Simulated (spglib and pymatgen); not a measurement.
RbLi₂H₆N₃ in Cmcm

Space group Cmcm (No. 63); a = 8.864 Å, b = 11.234 Å, c = 5.397 Å, α = 90.00°, β = 90.00°, γ = 90.00°

```csv
atom,site,symmetry,x,y,z
Rb,4c,m2m,0.0000,0.2096,0.2500
Li,8e,2..,0.3585,0.0000,0.0000
H,8g,..m,0.4104,0.1542,0.2500
H,8g,..m,0.1231,0.0665,0.7500
H,8g,..m,0.2818,0.3126,0.2500
N,4c,m2m,0.0000,0.5962,0.2500
N,8g,..m,0.2676,0.4032,0.2500
```

How many optical modes are there at Γ, of which symmetry, and which show in IR and Raman spectra?

Point group mmm, 24 atoms in the primitive cell, 72 modes. Γ = 11Ag + 12B1g + 6B2g + 7B3g + 5Au + 8B1u + 12B2u + 11B3u. Acoustic: B1u + B2u + B3u. IR active: 7B1u + 11B2u + 10B3u. Raman active: 11Ag + 12B1g + 6B2g + 7B3g. Silent: 5Au. (Labels as in phonopy's character tables, standard setting.)

Structure: Materials Project mp-1179724, relaxed with DFT. Worked out with spglib and pymatgen to 0.01 Å.
